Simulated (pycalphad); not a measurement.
Source of the numbers: pycalphad with the COST 507 light-alloy database (1999); pressure 1 atm. The data set is of 1999 and partly superseded. Diffusion is slow at the low end, where real alloys seldom reach equilibrium.

Molar enthalpy of Mg-0.42Al-0.6507Cu (wt.%) in equilibrium (SER reference):

```tsv
T (K)	H (kJ/mol)	phases
1050	30.48	liquid
1010	29.11	liquid
970	27.74	liquid
950	27.05	liquid
930	26.37	liquid
890	17.29	hcp + liquid
850	15.66	hcp + liquid
810	14.34	hcp + liquid
770	12.93	hcp + LAVES_C15
750	12.32	hcp + LAVES_C15
730	11.72	hcp + LAVES_C15
690	10.54	hcp + LAVES_C15
650	9.38	hcp + LAVES_C15
610	8.23	hcp + LAVES_C15
570	7.11	hcp + LAVES_C15
530	5.97	hcp + LAVES_C36
490	4.88	hcp + LAVES_C36
450	3.80	hcp + LAVES_C36
410	2.74	hcp + LAVES_C36
370	1.69	hcp + LAVES_C36 + QPHASE
```

Cooling from 930 K to 770 K, across the freezing range, releases 13.4 kJ/mol, or 550 J/g. The slope is 34 J/(mol K) in the liquid and 30 J/(mol K) just below the solidus, where it includes any heat of precipitation. Liquidus 919 K, solidus 784 K. Changes were sought between steps of 20 K, so a narrower field can be missed.

Database names, with the compositions (at.%) that they take in these runs: LAVES_C15: Cu 40-44 Mg 33 Al 23-27; LAVES_C36: Al 31-36 Cu 31-36 Mg 33; QPHASE: Al 44 Mg 38 Cu 19.
